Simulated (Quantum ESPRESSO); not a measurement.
Habitual settings against a tight run: Zr2Cd (P1, 3 atoms in the cell)

Self-consistent single point.

```
CELL_PARAMETERS angstrom
      0.00000     2.18834     6.99984
      2.18232     0.00000     6.99984
      2.18232     2.18834     0.00000
ATOMIC_POSITIONS crystal
  Zr 0.17242 0.16351 0.83809
  Zr 0.82811 0.83643 0.15827
  Cd 0.49947 0.50006 0.50365
```

Computed with LDA (PZ), GBRV 1.5 ultrasoft (LDA) pseudopotentials (plane waves; Quantum ESPRESSO).

Base settings: ecutwfc = 40 Ry; ecutrho = 320 Ry; occupations = smearing; smearing = marzari-vanderbilt; degauss = 0.0147 Ry; potentials = {Zr: zr_lda_v1.uspp.F.UPF, Cd: cd_lda_v1.uspp.F.UPF}; K_POINTS = automatic 7 7 7 0 0 0; conv_thr = 1e-10 Ry; mixing_beta = 0.5.

Tight run (finer mesh or higher cutoff; not a proven limit): ecutwfc: 40 Ry → 56 Ry; ecutrho: 320 Ry → 448 Ry; conv_thr: 1e-10 Ry → 7.3e-11 Ry; K_POINTS: automatic 7 7 7 0 0 0 → automatic 10 10 10 0 0 0. It gave Fermi level (on the code's own zero) 13.09 eV; pressure -7.32 GPa; largest force (vector length) 0.211 eV/Å.

Quick runs, as changes from the base:
- A: the base itself
- B: ecutwfc: 40 Ry → 20 Ry; ecutrho: 320 Ry → 160 Ry; conv_thr: 1e-10 Ry → 7.3e-06 Ry; K_POINTS: automatic 7 7 7 0 0 0 → automatic 8 8 8 0 0 0
- C: ecutwfc: 40 Ry → 22 Ry; ecutrho: 320 Ry → 176 Ry; pseudopotentials: {Zr: zr_lda_v1.uspp.F.UPF, Cd: cd_lda_v1.uspp.F.UPF} → {Zr: Zr_pbe_v1.uspp.F.UPF, Cd: Cd.pbe-dn-rrkjus_psl.0.3.1.UPF}; K_POINTS: automatic 7 7 7 0 0 0 → automatic 2 2 2 0 0 0; input_dft: default → pbesol [PBEsol]
- D: ecutwfc: 40 Ry → 28 Ry; ecutrho: 320 Ry → 224 Ry; smearing: marzari-vanderbilt → gaussian; degauss: 0.0147 Ry → 0.036749 Ry; K_POINTS: automatic 7 7 7 0 0 0 → automatic 8 8 8 0 0 0
- E: ecutwfc: 40 Ry → 20 Ry; ecutrho: 320 Ry → 160 Ry; degauss: 0.0147 Ry → 0.0099958 Ry; conv_thr: 1e-10 Ry → 7.3e-05 Ry; K_POINTS: automatic 7 7 7 0 0 0 → automatic 4 4 4 0 0 0
- F: smearing: marzari-vanderbilt → methfessel-paxton; degauss: 0.0147 Ry → 0.0099958 Ry; conv_thr: 1e-10 Ry → 7.3e-05 Ry; K_POINTS: automatic 7 7 7 0 0 0 → automatic 4 4 4 1 1 1

Energies are extrapolated to zero smearing width, which holds to low order in the width alone (under cold and Methfessel-Paxton smearing the free energy itself is taken).

Dashes: pressure of B, E, F, not trusted under this conv_thr with d or f elements; energy of C, another energy zero; time of C, E, under 30 s.

† marks runs with another functional, U, potentials or spin treatment: their distance from the tight run is not a convergence error alone.

The count of work is k-points × plane waves × bands × iterations; it is no time. Core times come from one kind of shared machine and are given to one figure; runs under 30 s give none.

The starting cell comes from a database of computed structures (which also holds hypothetical and non-ambient phases and stackings), without a prior relaxation at this level. Its atoms were displaced at random from the sites of space group no. 69. In the base run, with a pressure of about -7 GPa the cell is away from its equilibrium volume at this level.

| run | energy less tight (meV/atom) | pressure less tight (GPa) | largest miss in a force vector (eV/Å) | count of work / tight | core time / tight (rough) |
|---|---|---|---|---|---|
| A | 10.1 | 0.44 | 0.047 | 0.21 | 0.2 |
| B | 755.0 | – | 0.050 | 0.060 | 0.06 |
| C† | – | -128.66 | 1.048 | 0.0040 | – |
| D | 35.2 | 1.00 | 0.157 | 0.18 | 0.2 |
| E | 700.6 | – | 0.176 | 0.0083 | – |
| F | 11.9 | – | 0.044 | 0.083 | 0.09 |

Among the runs at the tight run's level, the energy misses run from 10.1 to 755.0 meV/atom.
